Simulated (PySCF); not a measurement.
A small calculation by hand: dipole moment from atomic charges

NaH, SMILES [NaH]. Atoms are numbered in the order given.

```xyz
2

Na     0.0000     0.0000    -0.1569
H      0.0000     0.0000     1.7264
```

Geometry: PBE0-D3(BJ)/def2-TZVPD.

Charges (e) from HF/def2-TZVPD (PySCF):

```csv
atom,IAO,ESP fit
Na1,0.548,0.671
H2,-0.548,-0.671
```

The dipole moment of the full density is 6.94 D.

**Question.** What dipole moment does each set of point charges give, and which comes closer to that of the density?

**Answer.** 
μ = Σ q r, and 1 e Å = 4.8032 D.
IAO: Σ q r = (0.000, 0.000, -1.032) e Å, |μ| = 4.96 D.
ESP fit: Σ q r = (0.000, 0.000, -1.264) e Å, |μ| = 6.07 D.
ESP fit comes closer in size. Point charges leave out the atoms' own dipoles (lone pairs, polarised bonds); fits to the potential absorb them, partitions of the density don't.
